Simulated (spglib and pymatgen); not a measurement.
This cell was written in a non-standard basis with a shifted origin.

```cif
data_Ca2Mg2Nb2O12Sm2
_chemical_formula_sum 'Ca2 Mg2 Nb2 O12 Sm2'
_space_group_name_H-M_alt 'P 1'
_space_group_IT_number 1
_cell_length_a 7.94200
_cell_length_b 7.89616
_cell_length_c 9.75474
_cell_angle_alpha 35.956
_cell_angle_beta 64.800
_cell_angle_gamma 89.836
loop_
_space_group_symop_operation_xyz
  'x, y, z'
loop_
_atom_site_label
_atom_site_type_symbol
_atom_site_fract_x
_atom_site_fract_y
_atom_site_fract_z
_atom_site_occupancy
Ca1 Ca 0.08981 0.87152 0.16958 1
Ca2 Ca 0.58981 0.26712 0.27398 1
Mg1 Mg 0.10311 0.08102 0.71168 1
Mg2 Mg 0.60311 0.58742 0.70528 1
Nb1 Nb 0.60231 0.08852 0.70468 1
Nb2 Nb 0.10231 0.57932 0.71388 1
O1 O 0.40631 0.54382 0.19328 1
O2 O 0.28791 0.52712 0.82228 1
O3 O 0.50511 0.19372 0.84358 1
O4 O 0.20931 0.40852 0.63898 1
O5 O 0.78791 0.62432 0.22508 1
O6 O 0.00511 0.76792 0.76938 1
O7 O 0.39511 0.12072 0.22018 1
O8 O 0.80131 0.03822 0.20138 1
O9 O 0.30131 0.92042 0.81918 1
O10 O 0.70931 0.98192 0.56558 1
O11 O 0.90631 0.61982 0.61728 1
O12 O 0.89511 0.22812 0.61278 1
Sm1 Sm 0.61661 0.91202 0.13318 1
Sm2 Sm 0.11661 0.28842 0.25678 1
```

Question: What is the symmetry of this crystal? Give space group, standard cell and sites.

Answer: Monoclinic, point group m, Pearson symbol mP20; the primitive cell holds 20 atoms. Sites, in one of the equivalent choices of origin:

Space group Pc (No. 7); a = 5.502 Å, b = 5.728 Å, c = 9.605 Å, α = γ = 90.00°, β = 124.71°

```json
[
 {"atom": "Ca", "site": "2a", "symmetry": "1", "x": "0.7368", "y": "0.1978", "z": "0.2487"},
 {"atom": "Sm", "site": "2a", "symmetry": "1", "x": "0.2677", "y": "0.6882", "z": "0.2528"},
 {"atom": "Mg", "site": "2a", "symmetry": "1", "x": "0.5017", "y": "0.2468", "z": "0.5003"},
 {"atom": "Nb", "site": "2a", "symmetry": "1", "x": "0.0014", "y": "0.2454", "z": "0.0008"},
 {"atom": "O", "site": "2a", "symmetry": "1", "x": "0.2432", "y": "0.0486", "z": "0.5570"},
 {"atom": "O", "site": "2a", "symmetry": "1", "x": "0.7493", "y": "0.4620", "z": "0.4447"},
 {"atom": "O", "site": "2a", "symmetry": "1", "x": "0.6468", "y": "0.0589", "z": "0.9472"},
 {"atom": "O", "site": "2a", "symmetry": "1", "x": "0.3419", "y": "0.4463", "z": "0.0485"},
 {"atom": "O", "site": "2a", "symmetry": "1", "x": "0.8627", "y": "0.2133", "z": "0.7551"},
 {"atom": "O", "site": "2a", "symmetry": "1", "x": "0.1483", "y": "0.2871", "z": "0.2449"}
]
```

The structure is the DFT-relaxed one (GGA, GGA+U or r2SCAN) of Materials Project entry mp-1227140. Analysis: spglib and pymatgen, 0.01 Å.
